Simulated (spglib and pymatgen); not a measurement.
Space group P6₃/mmc (No. 194); a = 4.3738 Å, b = 4.3738 Å, c = 13.0681 Å, α = 90.00°, β = 90.00°, γ = 120.00°

```
atom  site  symmetry       x       y       z
----  ----  --------  ------  ------  ------
Sn      4f       3m.  0.6667  0.3333  0.0712
Sn      2b      -6m2  0.0000  0.0000  0.2500
Pt      4f       3m.  0.3333  0.6667  0.1431
```

**Question.** Which reflections appear in the electron diffraction pattern down [001]?

**Answer.** one of each Friedel pair, out to 0.70 1/Å (kinematic intensities, thin crystal, no double diffraction; above 0.5 % of the strongest):

```
hkl     g (1/Å)  d (Å)  I (%)
------  -------  -----  -----
100       0.264  3.788    9.1
1 -1 0    0.264  3.788    9.1
010       0.264  3.788    9.1
2 -1 0    0.457  2.187    100
110       0.457  2.187    100
1 -2 0    0.457  2.187    100
200       0.528  1.894    4.1
2 -2 0    0.528  1.894    4.1
020       0.528  1.894    4.1
3 -1 0    0.698  1.432    2.5
3 -2 0    0.698  1.432    2.5
210       0.698  1.432    2.5
2 -3 0    0.698  1.432    2.5
120       0.698  1.432    2.5
1 -3 0    0.698  1.432    2.5
```

The structure is the DFT-relaxed one (GGA, GGA+U or r2SCAN) of Materials Project entry mp-30846. By spglib and pymatgen, symprec 0.01 Å.
